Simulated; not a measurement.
Checking a run of the program on a (001) slab of Co (cut from a parent of space group no. 194; 4 atoms in the cell). The aim is a self-consistent single point with DFT, PBE, plane waves, default PAW files.

Cell that was meant: a = 2.4720 Å, b = 2.4720 Å, c = 16.0317 Å, α = 90.00°, β = 90.00°, γ = 120.00°.

Part of the input:

Input for the program:
```yaml
    - [-1.236000, 2.140815, 0.000000]
    - [0.000000, 0.000000, 16.031700]
  atoms:
    - { symbol: Co, position: [0.300015, 0.644762, 0.312147] }
    - { symbol: Co, position: [0.659098, 0.333436, 0.438356] }
    - { symbol: Co, position: [0.338547, 0.662706, 0.565195] }
    - { symbol: Co, position: [0.702340, 0.359096, 0.684296] }
kpoints:
  mp_grid: { grid: [10, 10, 1] }
hamiltonian:
  xc: pbe
  pseudopotentials: { kind: paw }
efield:
  axis: 3
  dipole_correction: true
scf:
```

Log, with long lists cut:

```
WARN basis.ecutwfc = 420 eV, the default
WARN dft: RAYON_NUM_THREADS=1 ignored (pool sized by the plan → 1); use --threads N
   [... lines left out ...]
Symmetry: 1 space group operations
Space group: P1 (ITA 1), of the structure as read, at distance tolerance 4.4e-5 Å
k-points: 52 of 100 (time reversal used)
Initial density: superposition of atomic densities (neutral atoms: chi_scale 0, normalization atom), corrected by the library's trained network
Initial wavefunctions: pseudopotential atomic-orbital guess
Eigensolver: davidson
Functional: x = pbe(κ = 0.804, μ = 0.2195149727645171), c = pbe(β = 0.06672455060314922)
SCF iter   1: F=—  HF=-20502.101039 eV  |F-HF|=—  |Δ(HF+E_count)|=         —  Δρ=4.38e-2  dr2=4.31e0  ethr=1.77e-3  p=-0.002 e·Å  D=-3.97e-3 V/Å  ΔV_dip=0.06 eV  dr2_dipole=1.19e0  V_vac-E_F(+/−)=4.86/4.80 eV  ⟨swp⟩=7.0  Hψ=8657  notcnv=0  defer=3
all-band conjugate gradients solve this SCF's bands
efield: sawtooth ramp at fractional position 0.9482 (placed from the atoms, in the widest stretch of the axis that holds none …
   [... lines left out ...]
WARN: efield: at this solve's end the planar-averaged density reaches 3.93e-4 e/Å³ inside the ramp window [0.8858, 0.1106] (bound 1e-5 e/Å³) …
SCF 1 converged in 12 iterations: F = -20502.060747 eV  dr2 = 6.42e-8
Stability not checked (fill_not_monotonic)
Free energy (F): -20502.060747 eV
Internal energy: -20502.051068 eV  (E = F + TS)
E sigma→0 (E₀):  -20502.057521 eV
Entropy (-TS):   -0.009679 eV (-2.420 meV/atom)
Fermi energy:    7.072871 eV
Dipole field:    D = 0.001336 V/Å  (p = 0.000626 e·Å, saw-weighted, corrected)
Work function:   Φ+ = withheld (plateau slope 3.3e-2 eV/Å)   Φ− = withheld (plateau slope 2.7e-2 eV/Å)
   [... lines left out ...]
Levels:          The Fermi level and band energies are counted from a zero that moves with the ramp; work functions are not
   [... lines left out ...]
--- Forces (eV/Å), atoms counted from 1 ---
  atom   1  Co     0.04633148     0.06193942     0.63564375
  atom   2  Co     0.00973353    -0.09419452    -0.22214118
  atom   3  Co     0.02146109     0.15164822    -0.56524534
  atom   4  Co    -0.07752551    -0.11939107     0.15172826
```

Question: Is anything amiss in this input, and did it matter?

Answer: The run is not sound. The fault is no spin polarisation for a cell with magnetic atoms. A run without spin cannot form moments, so any exchange energy of the magnetic state is missed. To fix it, switch spin polarisation on and give starting moments. The run converged in 12 iterations without an error; against the sound input the free energy rises by 272 meV/atom, the largest force goes from 0.658 to 0.640 eV/Å and the net moment of 1.76 μB/atom is absent without spin.

An input that runs soundly differs in these lines (not the only fix; some lines may just follow from the change or write a value another way):
```diff
-    - { symbol: Co, position: [0.300015, 0.644762, 0.312147] }
-    - { symbol: Co, position: [0.659098, 0.333436, 0.438356] }
-    - { symbol: Co, position: [0.338547, 0.662706, 0.565195] }
-    - { symbol: Co, position: [0.702340, 0.359096, 0.684296] }
+    - { symbol: Co, position: [0.300015, 0.644762, 0.312147], spin: 3.0 }
+    - { symbol: Co, position: [0.659098, 0.333436, 0.438356], spin: 3.0 }
+    - { symbol: Co, position: [0.338547, 0.662706, 0.565195], spin: 3.0 }
+    - { symbol: Co, position: [0.702340, 0.359096, 0.684296], spin: 3.0 }
+magnetization:
+  spin_polarized: true
```

With that input, the run converged in 17 iterations: free energy E − TS (on the zero of these files) -20503.1492 eV; Fermi level (on the code's own zero) 7.27 eV; largest force (vector length) 0.658 eV/Å; size of the cell's spin moment 7.03 μB (DFT, PBE, plane waves, default PAW files).

On the sound input: the starting cell comes from a database of computed structures (which also holds hypothetical and non-ambient phases and stackings), without a prior relaxation at this level. The slab is cut from that crystal, and its faces are unrelaxed. Its atoms were displaced at random. The magnetic order is the one reached from the typed start; others were not searched systematically.

These are the values that this program gave, and no reference: magnetic slabs can end in a higher state.
